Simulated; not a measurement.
# V2CCl2 MXene monolayer in a perpendicular field, part 2 of 2

What dipole does a perpendicular field induce in the V2CCl2 MXene monolayer? A positive field points along +c.

Plane-wave DFT, PBE-D3(BJ), built-in PAW.

So far. Step 2 (Relaxation): The lattice constant a goes from 3.012 to 3.135 Å.

## (3) Atoms held, field 0

A sawtooth potential applies the field, turning back in the middle of the vacuum. With the dipole correction the typed value is the field outside the slab. The induced dipole is small, so the SCF threshold is tight.

The cell differs from the one that the last finished run ended in (c 42.376 → 23.276 Å).

input.yaml

```yaml
crystal:
  lattice:
    - [3.1351557072, 0.0, 0.0]
    - [-1.5675778536, 2.7151244872, 0.0]
    - [0.0, 0.0, 23.2760253988]
  atoms:
    - { symbol: Cl, position: [0.3333333333, 0.6666666667, 0.3866639534] }
    - { symbol: V, position: [0.6666666667, 0.3333333333, 0.4586055346] }
    - { symbol: C, position: [0.0, 0.0, 0.5] }
    - { symbol: V, position: [0.3333333333, 0.6666666667, 0.5413944654] }
    - { symbol: Cl, position: [0.6666666667, 0.3333333333, 0.6133360466] }
kpoints:
  mp_grid: { grid: [18, 18, 1] }
  band_path:
    path: [[0, 0, 0], [0.5, 0, 0], [0.33333333, 0.33333333, 0], [0, 0, 0]]
    npoints: 16
hamiltonian:
  xc: pbe
  dispersion: d3bj
scf:
  occupations: { method: fermi_dirac, width: 0.02585 }
  convergence: { dr2_threshold: 1.0e-10 }
efield:
  axis: 3
  dipole_correction: true
  ramp_position: 0.97
  ramp_width: 0.06
  amplitude: 0
output:
  dos: { projected: true, e_range: [-6, 5] }
  write_potential: true
  write_density: true
  volumetric_format: npy
  elf: true
```

On the command line:

```bash
$ dft run input.yaml --threads 2 --pin off --max-ram 3072MiB --backend cpu --events-out ev --progress --plain --runs-dir out
```

Numbers of over 12 decimals in the logs are rounded to 6 here.

Log:

```text
[...]
Crystal: 5 atoms, lattice volume = 198.133 Å³
Basis set: ecut = 420 eV, 3821 PW (Γ)
Bands: 27, of which v1, the nominal top of the filled ones, is band 22 counted from 1 (21 counted from 0)
Symmetry: 6 space group operations
k-points: 37 of 324 (time reversal used)
[...]
SCF iter   1: F=—  HF=-8240.899503 eV  |F-HF|=—  |Δ(HF+E_count)|=         —  Δρ=6.75e-3  dr2=5.90e-1  ethr=1.77e-3  p=0.000 e·Å  D=3.46e-15 V/Å  ΔV_dip=-0.00 eV  dr2_dipole=1.02e-7  V_vac-E_F(+/−)=5.78/5.78 eV  ⟨swp⟩=9.1  Hψ=5342  notcnv=0
efield: sawtooth ramp at fractional position 0.9700 (set: `efield.ramp_position`, or a place that a band, a saddle search or an elastic batch's reference lends), width 0.0600; the density the first Hamiltonian is built on has a dipole p = 0.000 e·Å; the dipole correction subtracts the counter field D = 3.46e-15 V/Å, which shifts the + side's vacuum level by -0.00 eV against the − side's; the planar-averaged density in the ramp window peaks in size at 5.2e-6 e/Å³
[...]
SCF iter   2: F=—  HF=-8240.849307 eV  |F-HF|=—  |Δ(HF+E_count)|=   5.02e-2  Δρ=6.11e-3  dr2=1.36e-1  ethr=1.34e-3  p=0.000 e·Å  D=3.50e-5 V/Å  ΔV_dip=-0.00 eV  dr2_dipole=1.20e-7  V_vac-E_F(+/−)=4.31/4.31 eV  ⟨swp⟩=2.0  Hψ=1853  notcnv=0
[...]
SCF iter  10: F=-8240.817840 eV  HF=-8240.817840 eV  |F-HF|=9.09e-12  |Δ(HF+E_count)|=  2.38e-10  Δρ=9.54e-8  dr2=1.05e-11  ethr=1.00e-12  p=-0.000 e·Å  D=-6.23e-9 V/Å  ΔV_dip=0.00 eV  dr2_dipole=1.20e-14  V_vac-E_F(+/−)=4.54/4.54 eV  ⟨swp⟩=2.9  Hψ=2373  notcnv=0
SCF 1 converged in 10 iterations: F = -8240.817840 eV  dr2 = 1.05e-11
[...]
NSCF: frozen V_eff on 49 k-points
efield: sawtooth ramp at fractional position 0.9700 (kept from the solve that this one continues, or follows in the run), width 0.0600; the density the first Hamiltonian is built on has a dipole p = -0.000 e·Å; the dipole correction subtracts the counter field D = -6.23e-9 V/Å, which shifts the + side's vacuum level by +0.00 eV against the − side's; the planar-averaged density in the ramp window peaks in size at 7.6e-7 e/Å³
[...]
SCF converged after 10 iterations
Free energy (F): -8240.817840 eV
[...]
Internal energy: -8240.809927 eV  (E = F + TS)
E sigma→0 (E₀):  -8240.813884 eV
Entropy (-TS):   -0.007914 eV (-1.583 meV/atom)
Fermi energy:    1.195734 eV
Dipole field:    D = -0.000000 V/Å  (p = -0.000000 e·Å, saw-weighted, corrected)
Work function:   Φ+ = 4.5380 eV   Φ− = 4.5380 eV
Levels:          The Fermi level and band energies are counted from a zero that moves with the ramp; work functions are not
[...]
--- Band table (eV; the first three rows and the last of 37) ---
  k-point 0: bands = [... 18 lower, -1.0120, -1.0120, -0.2141, -0.2141, 1.0958, 1.9684, 1.9684, 2.1316, ... 1 higher]
  k-point 1: bands = [... 18 lower, -1.2806, -1.1331, -0.1807, -0.1102, 1.1048, 1.9092, 1.9715, 2.1498, ... 1 higher]
  k-point 2: bands = [... 18 lower, -1.8823, -1.3809, -0.2151, 0.1006, 1.1240, 1.7825, 1.9818, 2.2092, ... 1 higher]
  k-point 36: bands = [... 18 lower, -3.4282, -2.1289, 0.5902, 0.8166, 0.8166, 2.2519, 2.2519, 2.4515, ... 1 higher]
```

Run time: 19 s. Hardware: 2 threads of Arm Neoverse V1, shared host; peak memory 0.53 GiB; 38 s of CPU time.

This step gave:

```
energy at zero smearing   : -8240.8139 eV
work function, upper face : 4.538 eV
dipole along the normal   : -1.69e-7 e·Å
```

Running mean over a fixed 2.8 Å (it still follows the layers) of the planar mean; the ramp of the sawtooth is left out. The electron's electrostatic potential energy less the Fermi level by z:

```tsv
z (Å)	electron's electrostatic potential energy less the Fermi level (eV)
3.0	4.54
3.5	4.54
4.0	4.54
4.5	4.54
5.0	4.54
5.5	4.53
6.0	4.52
6.5	4.42
7.0	3.85
7.5	1.87
8.0	-0.661
8.5	-2.46
9.0	-4.60
9.5	-7.06
10.0	-8.76
10.5	-9.29
11.0	-9.92
11.5	-10.9
12.0	-10.5
12.5	-9.56
13.0	-9.13
13.5	-8.17
14.0	-5.99
14.5	-3.53
15.0	-1.74
15.5	0.438
16.0	2.94
16.5	4.22
17.0	4.48
17.5	4.53
18.0	4.54
18.5	4.54
19.0	4.54
19.5	4.54
20.0	4.54
```

The density of states has structure finer than the step of the table below, so its rows give means over 0.2 eV, whole bins alone (the curve runs from -6 to 0.62 eV). Peaks (eV: height): -5.28: 9.60, -4.51: 16.7, -4.07: 9.81, -3.60: 9.78, -3.52: 14.8, -0.05: 4.18, 0.56: 11.8.

The density of states by energy, zero at the Fermi level; means over each step:

energy (eV), density of states (states/eV a cell) and a bar:
```
     -5.8        3.4 #############
     -5.6        3.2 ############
     -5.4        4.5 ##################
     -5.2        3.3 #############
     -5.0        1.9 ######
     -4.8        3.5 #############
     -4.6        7.1 ##############################
     -4.4        6.8 ############################
     -4.2        5.2 #####################
     -4.0        5.5 ######################
     -3.8        2.9 ###########
     -3.6        6.7 ############################
     -3.4        7.2 ##############################
     -3.2        1.9 ######
     -3.0        0.7 #
     -2.8        0.5 
     -2.6        0.5 
     -2.4        1.1 ###
     -2.2        1.1 ##
     -2.0        1.2 ###
     -1.8        1.4 ####
     -1.6        2.0 ######
     -1.4        2.3 ########
     -1.2        1.0 ##
     -1.0        1.4 ####
     -0.8        2.0 #######
     -0.6        1.6 #####
     -0.4        1.7 #####
     -0.2        1.4 ####
      0.0        3.2 ############
      0.2        2.7 ##########
      0.4        2.8 ##########
```

Projected DOS per atom over height of the atomic layer and energy from the Fermi level. Layers: Cl V C V Cl from below.

Ten even steps from '0' (0.03 states/eV) to '9' (2.37 states/eV), each cell a mean:
```
09090
04040
04040
02020
03030
02020
03030
03030
02020
01010
00000
00000
20002
65956
31313
62426
53635
54645
30003
61016
51015
51215
```
Columns: height of the atomic layer (Å) from 9 to 14.3 (not evenly spaced); rows upwards: energy from the Fermi level (eV) from -5.96 to 0.61.

Electronic bands along the path, in eV, zero at the Fermi level:

```tsv
point	band 19	band 20	band 21	band 22	band 23	band 24	band 25	band 26
Γ	-2.21	-2.21	-1.41	-1.41	-0.10	0.77	0.77	0.94
halfway	-3.54	-3.12	-1.95	-0.49	0.01	0.55	0.82	1.29
M	-3.58	-3.27	-2.57	0.32	0.63	0.89	0.98	1.66
halfway	-4.35	-3.39	-1.65	-0.01	0.31	0.92	1.06	1.46
K	-4.62	-3.32	-0.61	-0.38	-0.38	1.06	1.06	1.26
halfway	-3.82	-3.54	-1.48	-0.96	0.42	0.68	0.72	1.38
Γ	-2.21	-2.21	-1.41	-1.41	-0.10	0.77	0.77	0.94
```

Electrostatic potential energy in the ca plane at fractional y = 0.333, with atoms of V and Cl within 0.2 Å of it. With pseudopotentials it is smooth inside the atoms' cores, unlike the true potential.

Ten even steps from '0' (-32 eV) to '9' (6 eV), each cell a mean:
```
99999999999999999885224788888633689999999999
99999999999999999861000488887200169999999999
99999999999999999860120278986000059999999999
99999999999999999872000488887200179999999999
99999999999999998886334788778754799999999999
99999999999999987788888876567888999999999999
99999999999999976788888775457899999999999999
99999999999999987888777877668888999999999999
```
Columns run along c (16.0 Å, from fractional 0.14 to 0.82 of the cell; values clipped at the 3rd and 97th percentile), rows up along a (3.1 Å). Atoms in or near the plane, at fractional coordinates: V at (0.46, 0.67), Cl at (0.61, 0.67).

Valence density in the ca plane at fractional y = 0.333, with atoms of V and Cl within 0.2 Å of it. It is the smooth field of the valence electrons, not physical close to the nuclei.

Ten steps, logarithmic in the rise over the least value, from '0' (0 e/Å³) to '9' (14 e/Å³), each cell a mean:
```
00000000000000000012222355322222344432000000
00000000000000000001113788632112455553100000
00000000000000000000114899732112453453100000
00000000000000000001113688522112455543100000
00000000000000000012222344322222244431000000
00000000000000000123332122333332222210000000
00000000000000000123332122333332111100000000
00000000000000000123332222333322222210000000
```
Columns run along c (16.0 Å, from fractional 0.08 to 0.77 of the cell), rows up along a (3.1 Å). Atoms in or near the plane, at fractional coordinates: V at (0.46, 0.67), Cl at (0.61, 0.67).

ELF in the ca plane at fractional y = 0.333, with atoms of V and Cl within 0.2 Å of it. It is the smooth field of the valence electrons, not physical close to the nuclei.

Ten even steps from '0' (0.00) to '9' (0.88), each cell a mean:
```
00000000000000000235541243234212699998520000
00000000000000000001112688412214887899741000
00000000000000000000003788612225873699841000
00000000000000000011211687412214898999741000
00000000000000001245641132244212699997420000
00000000000000013678874113664211145542100000
00000000000000014789985225774221011000000000
00000000000000012578874113564211256653100000
```
Columns run along c (16.0 Å, from fractional 0.08 to 0.77 of the cell), rows up along a (3.1 Å). Atoms in or near the plane, at fractional coordinates: V at (0.46, 0.67), Cl at (0.61, 0.67).

The work function of the upper face is 4.54 eV.

## (4) Atoms held, field 0.1 V/Å

Edit input.yaml of step 3 so:

```diff
@@ -27,5 +27,4 @@
   ramp_width: 0.06
-  amplitude: 0
+  amplitude: 0.1
 output:
-  dos: { projected: true, e_range: [-6, 5] }
   write_potential: true
@@ -33,2 +32 @@
   volumetric_format: npy
-  elf: true
```

Log:

```text
[...]
Crystal: 5 atoms, lattice volume = 198.133 Å³
Basis set: ecut = 420 eV, 3821 PW (Γ)
Bands: 27, of which v1, the nominal top of the filled ones, is band 22 counted from 1 (21 counted from 0)
Symmetry: 6 space group operations
k-points: 37 of 324 (time reversal used)
[...]
k-point 0: bands = [... 18 lower, -1.0121, -1.0121, -0.2143, -0.2143, 1.0955, 1.9681, 1.9681, 2.1313, ... 1 higher]
  k-point 1: bands = [... 18 lower, -1.2807, -1.1332, -0.1809, -0.1105, 1.1045, 1.9089, 1.9713, 2.1495, ... 1 higher]
  k-point 2: bands = [... 18 lower, -1.8823, -1.3810, -0.2154, 0.1004, 1.1237, 1.7822, 1.9815, 2.2089, ... 1 higher]
  k-point 36: bands = [... 18 lower, -3.4281, -2.1292, 0.5899, 0.8148, 0.8179, 2.2513, 2.2520, 2.4512, ... 1 higher]
[key lines of the parts left out:]
SCF converged after 12 iterations
Free energy (F): -8240.819446 eV
Fermi energy:    1.195431 eV
Dipole field:    D = 0.029323 V/Å  (p = 0.032107 e·Å, saw-weighted, corrected)
```

Run time: 21 s. Hardware: 2 threads; peak memory 0.52 GiB.

The dipole is 0.0321 e·Å.

## (5) Single point, field -0.1 V/Å

Edit input.yaml of step 4 so:

```diff
@@ -27,3 +27,3 @@
   ramp_width: 0.06
-  amplitude: 0.1
+  amplitude: -0.1
 output:
```

Log:

```text
[...]
Crystal: 5 atoms, lattice volume = 198.133 Å³
Basis set: ecut = 420 eV, 3821 PW (Γ)
Bands: 27, of which v1, the nominal top of the filled ones, is band 22 counted from 1 (21 counted from 0)
Symmetry: 6 space group operations
k-points: 37 of 324 (time reversal used)
[...]
k-point 0: bands = [... 18 lower, -1.0121, -1.0121, -0.2143, -0.2143, 1.0955, 1.9681, 1.9681, 2.1313, ... 1 higher]
  k-point 1: bands = [... 18 lower, -1.2807, -1.1332, -0.1809, -0.1105, 1.1045, 1.9089, 1.9713, 2.1495, ... 1 higher]
  k-point 2: bands = [... 18 lower, -1.8823, -1.3810, -0.2154, 0.1004, 1.1237, 1.7822, 1.9815, 2.2089, ... 1 higher]
  k-point 36: bands = [... 18 lower, -3.4281, -2.1292, 0.5899, 0.8148, 0.8179, 2.2513, 2.2520, 2.4512, ... 1 higher]
[key lines of the parts left out:]
SCF converged after 13 iterations
Free energy (F): -8240.819446 eV
Fermi energy:    1.195431 eV
Dipole field:    D = -0.029321 V/Å  (p = -0.032105 e·Å, saw-weighted, corrected)
```

Elapsed: 22 s, on 2 threads; peak memory 0.52 GiB.

The dipole is -0.0321 e·Å.

## (6) Response, atoms held

This step: plane-wave DFT, PBE-D3(BJ), built-in PAW; response to a field along the normal, atoms held.

The dipoles give the slope, and the difference of two potentials shows where the field is screened.

This step gave:

| Quantity | Value |
| --- | --- |
| equivalent conductor thickness p/(ε₀AE) | 6.825 Å |
| distance between the outer atoms | 5.276 Å |

Dipole of the cell against applied field:

```tsv
applied field (V/Å)	dipole of the cell (e·Å)
-0.1000	-0.0321
0.0000	-1.7e-7
0.1000	0.0321
```

Local field over the applied field, running mean. From the potentials at -0.1 and 0.1 V/Å; running mean over 2.5 Å. The local field over applied field by z:

```tsv
z (Å)	local field over applied field
4.5	1.000
5.0	0.998
5.5	0.994
6.0	0.982
6.5	0.947
7.0	0.861
7.5	0.715
8.0	0.536
8.5	0.357
9.0	0.217
9.5	0.127
10.0	0.0790
10.5	0.0591
11.0	0.0499
11.5	0.0379
12.0	0.0427
12.5	0.0541
13.0	0.0658
13.5	0.0957
14.0	0.162
14.5	0.274
15.0	0.435
15.5	0.618
16.0	0.786
16.5	0.907
17.0	0.967
17.5	0.989
18.0	0.997
18.5	0.999
19.0	1.000
```

Electrons, planar mean, per unit field. Induced electron density against z:

z (Å), induced electron density (e/Å³ per V/Å) and a bar from the least value:
```
      4.5    0.00000 ###############
      5.0    0.00001 ###############
      5.5    0.00002 ###############
      6.0    0.00007 ###############
      6.5    0.00024 ################
      7.0    0.00071 ##################
      7.5    0.00192 #######################
      8.0    0.00369 ##############################
      8.5    0.00277 ##########################
      9.0    0.00125 ####################
      9.5   -0.00036 ##############
     10.0   -0.00102 ###########
     10.5    0.00120 ####################
     11.0    0.00057 #################
     11.5    0.00020 ################
     12.0   -0.00039 #############
     12.5   -0.00129 ##########
     13.0   -0.00010 ###############
     13.5    0.00124 ####################
     14.0   -0.00045 #############
     14.5   -0.00178 ########
     15.0   -0.00370 
     15.5   -0.00294 ###
     16.0   -0.00125 ##########
     16.5   -0.00044 #############
     17.0   -0.00014 ##############
     17.5   -0.00004 ###############
     18.0   -0.00001 ###############
     18.5    0.00000 ###############
     19.0    0.00000 ###############
```

By hand: between -0.1 and 0.1 V/Å the dipole changes by 0.06421 e·Å, a slope of 0.3211 e·Å²/V. A perfect conductor of thickness t has p = ε₀AEt, so t = 180.95 × 0.3211 / 8.512 = 6.82 Å (e/ε₀ = 180.95 V·Å, A in Å²).

The induced dipole is that of a conductor 6.82 Å thick.

## (7) Outcome

```json
{
  "gap without field": "none",
  "work function, upper face": "4.54 eV",
  "equivalent conductor thickness, atoms held": "6.82 Å"
}
```

The induced dipole equals that of a perfect conductor 6.82 Å thick, while the outer atoms lie 5.28 Å apart. There is no gap over 0.03 eV, with or without the field. The first relaxation ran with spin and lost its moment, and the later runs have none; other magnetic states were not tried. The MXene's terminations sit over the metal atoms of its far layer; the site over carbon or nitrogen, which some compounds prefer, was not run.

[Logs are printed without paths, hosts, clocks, repeated set-up lines and the standing remarks that a program may print on its own settings, such as how far it seeks lower states.]

[Hosts, paths, dates, database ids (printed as entryN), source tags and the programs' standing remarks are cut or masked in the printed files.]

[Maps of the electrostatic potential energy from the program leave out the sawtooth potential of an applied field or a dipole correction, so their vacuum need not be flat; planar profiles and work functions include it.]

[The density of states shown here was stored with 400 of the rows of the run's finer table, so its peaks can read low, often by over a quarter, or be missed, and its means over a window can be off by a tenth or more.]
